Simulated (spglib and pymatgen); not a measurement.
Space group Amm2 (No. 38); a = 8.186 Å, b = 5.174 Å, c = 8.822 Å, α = β = γ = 90.00°

```csv
atom,site,symmetry,x,y,z
Sc,4c,.m.,0.2031,0.0000,0.3330
Sc,4c,.m.,0.3254,0.0000,0.6690
Al,4c,.m.,0.2639,0.0000,0.9939
Al,4d,m..,0.0000,0.2560,0.0878
Ni,2a,mm2,0.0000,0.0000,0.8333
Ni,4e,m..,0.5000,0.2406,0.4144
Ni,2b,mm2,0.5000,0.5000,0.6704
```

Question: How many optical modes are there at Γ, of which symmetry, and which show in IR and Raman spectra?

Answer: Point group mm2, 12 atoms in the primitive cell, 36 modes. Γ = 12A1 + 5A2 + 10B1 + 9B2. Acoustic: A1 + B1 + B2. IR active: 11A1 + 9B1 + 8B2. Raman active: 11A1 + 5A2 + 9B1 + 8B2. Silent: none. (Labels as in phonopy's character tables, standard setting.)

The structure is the DFT-relaxed one (GGA, GGA+U or r2SCAN) of Materials Project entry mp-1219369. Analysis: spglib and pymatgen, 0.01 Å.
